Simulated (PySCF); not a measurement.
Gas-phase reaction: 4 AgCl + C = 2 Ag2 + CCl4

Computed with PySCF and rigid-rotor harmonic-oscillator thermochemistry at 1 bar. † marks an energy on the PBE0/def2-TZVP geometry and frequencies; other levels use their own. MP2 and CCSD(T) freeze the core. Open shells (unrestricted): C (multiplicity 3, electronic degeneracy 9); the rest are closed-shell singlets. Spin-orbit splitting is ignored; it lowers the true energy and changes the entropy of C. Ag: scalar-relativistic def2 core potential, no spin-orbit coupling. MP2 isn't extrapolated to the basis-set limit; its ΔH°(298 K) is -415.4 kJ in def2-SVP and -439.1 kJ in def2-TZVPP. CCSD(T) isn't extrapolated to the basis-set limit; its ΔH°(298 K) is -369.7 kJ in def2-SVP and -364.9 kJ in def2-TZVPP. The harmonic model lacks anharmonicity and excited electronic states, which grow with temperature; levels with a mode under 35 cm⁻¹ are left out.

```
level                ΔE electronic, kJ  ΔH°(298 K), kJ  ΔS°(298 K), J/K  ΔG°(1400 K), kJ
-------------------  -----------------  --------------  ---------------  ---------------
BLYP/def2-TZVP†                   -452            -440             -318                2
CCSD(T)/def2-TZVPP†               -377            -365             -318               77
HF/def2-TZVP†                      -10               3             -318              445
MP2/def2-SVP†                     -428            -415             -318               27
MP2/def2-TZVPP†                   -451            -439             -318                3
PBE/def2-SVP                      -513            -502             -315              -65
PBE/def2-TZVP†                    -523            -511             -318              -69
r2SCAN/def2-TZVP†                 -441            -429             -318               13
LDA/def2-TZVP†                    -680            -668             -318             -226
ωB97M-V/def2-TZVP†                -372            -360             -318               82
ωB97X-V/def2-TZVP†                -354            -342             -318              100
```
ΔH° is lowest at LDA/def2-TZVP† and highest at HF/def2-TZVP†. No reference value is set beside these.
